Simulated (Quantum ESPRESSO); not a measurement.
Quantum ESPRESSO run on SrTe (Fm-3m, 2 atoms in the cell): self-consistent single point.

Method: LDA (PZ), PSlibrary ultrasoft (LDA) pseudopotentials (plane waves; Quantum ESPRESSO 7.5).

```
CELL_PARAMETERS angstrom
     -3.39443     0.00000     3.39443
      0.00000     3.39443     3.39443
     -3.39443     3.39443     0.00000
ATOMIC_POSITIONS crystal
  Sr 0.00000 0.00000 0.00000
  Te 0.50000 0.50000 0.50000
```

Reference input (self-consistent single point, DFT, PBE, plane waves, PSlibrary ultrasoft (PBE) pseudopotentials): ecutwfc = 45 Ry; ecutrho = 315 Ry; occupations = fixed; potentials = {Sr: Sr.pbe-spn-rrkjus_psl.1.0.0.UPF, Te: Te.pbe-n-rrkjus_psl.1.0.0.UPF}; K_POINTS = automatic 9 9 9 0 0 0; nbnd = 12; conv_thr = 1e-09 Ry. This run's input differs from it in these lines:

```diff
@@ -22,4 +22,4 @@
 ATOMIC_SPECIES
-Sr    87.6200  Sr.pbe-spn-rrkjus_psl.1.0.0.UPF
-Te   127.6000  Te.pbe-n-rrkjus_psl.1.0.0.UPF
+Sr    87.6200  Sr.pz-spn-rrkjus_psl.1.0.0.UPF
+Te   127.6000  Te.pz-n-rrkjus_psl.1.0.0.UPF
 ATOMIC_POSITIONS {angstrom}
```

Output, abridged:

```
     Self-consistent Calculation

     iteration #  1     ecut=    45.00 Ry     beta= 0.70

     Threshold (ethr) on eigenvalues was too large:
     Diagonalizing with lowered threshold

     total energy              =     -99.12890348 Ry
     estimated scf accuracy    <       0.04315189 Ry

     iteration #  2     ecut=    45.00 Ry     beta= 0.70

     total energy              =     -99.13979227 Ry
     estimated scf accuracy    <       0.00970262 Ry

     iteration #  3     ecut=    45.00 Ry     beta= 0.70

     total energy              =     -99.14189483 Ry
     estimated scf accuracy    <       0.00020196 Ry

   [... 3 blocks of this kind left out ...]

     iteration #  7     ecut=    45.00 Ry     beta= 0.70

     total energy              =     -99.14197363 Ry
     estimated scf accuracy    <          5.3E-09 Ry

     iteration #  8     ecut=    45.00 Ry     beta= 0.70
     End of self-consistent calculation

     highest occupied, lowest unoccupied level (ev):     4.6785    6.4275

!    total energy              =     -99.14197364 Ry
     estimated scf accuracy    <          9.2E-10 Ry

     convergence has been achieved in   8 iterations

     Forces acting on atoms (cartesian axes, Ry/au):

     atom    1 type  1   force =     0.00000000    0.00000000   -0.00000000
     atom    2 type  2   force =     0.00000000    0.00000000    0.00000000

     Total force =     0.000000     Total SCF correction =     0.000000

          total   stress  (Ry/bohr**3)                   (kbar)     P=      -35.79
  -0.00024329  -0.00000000  -0.00000000          -35.79       -0.00       -0.00
  -0.00000000  -0.00024329  -0.00000000           -0.00      -35.79       -0.00
  -0.00000000   0.00000000  -0.00024329           -0.00        0.00      -35.79

   JOB DONE.
```

The run converged in 8 iterations. Against the reference run the pressure goes from -0.90 to -3.58 GPa and the gap on the mesh goes from 1.866 to 1.749 eV.

The starting cell comes from a database of computed structures (which also holds hypothetical and non-ambient phases and stackings), without a prior relaxation at this level. Its lattice was rescaled by a random factor within 2.5 % of one. Spin-orbit coupling is off. With a pressure of about -4 GPa the cell is away from its equilibrium volume at this level.

Cost on one core of a shared machine: roughly 30 s.
